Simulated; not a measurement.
System: RbNaTeF6 (vacancy-ordered double perovskite-derived) (F-43m).

```
Na Rb Te F
1.0
     0.00000    4.43922    4.43922
     4.43922    0.00000    4.43922
     4.43922    4.43922    0.00000
Na Rb Te F
1 1 1 6
Direct
  0.75000 0.75000 0.75000
  0.25000 0.25000 0.25000
  0.00000 0.00000 0.00000
  0.23540 0.76460 0.76460
  0.23540 0.23540 0.76460
  0.76460 0.76460 0.23540
  0.76460 0.23540 0.23540
  0.23540 0.76460 0.23540
  0.76460 0.23540 0.76460
```

The structure was relaxed with PBE. The runs that relaxed it are not among those shown. Spin-orbit coupling is left out unless a run names it. PAW set soft_2, made with PBE.

Gaps computed with an electronic-structure code without a self-energy: PBE 3.91 eV.

What gap should G0W0 on PBE give (4×4×4 mesh, 522 empty bands, screening to 120 eV, default PAW files)?

About 6.57 eV: on its mesh the run moves the gap from 3.91 eV by +2.66 eV. A band edge moves to another state on the way. Bands and cutoff are finite, so the gap is not at the basis limit. The miss can reach some tenths of an eV and take either sign; the mesh is an error of its own. The many-body steps are scalar-relativistic: spin-orbit coupling is not in them.

Measured cost of this study's runs, whether or not they are used above (PBE, RbNaTeF6, 9 atoms, k-mesh 4×4×4, cutoff 420 eV), all on 4 threads of Arm Neoverse V1, shared host:

| run | empty bands | screening cutoff | frequencies | wall time |
| --- | --- | --- | --- | --- |
| SCF and bands | – | – | – | 8 s |
| G0W0 | 522 | 120 eV | contour deformation | 10 min |

[Paths, hosts, dates, memory and timing lines, banners, echoed tables and standing remarks are left out of the program output.]

[Logs are printed without paths, hosts, clocks, repeated set-up lines and the standing remarks that a program may print on its own settings, such as how far it seeks lower states.]

[Runs of the session that timed out or met a known fault of the program may be left out.]

[Cells called generated may have been cut or substituted from an entry of the Crystallography Open Database or the Materials Project.]

[Hosts, paths, dates, database ids (printed as entryN), source tags and the programs' standing remarks are cut or masked in the printed files.]
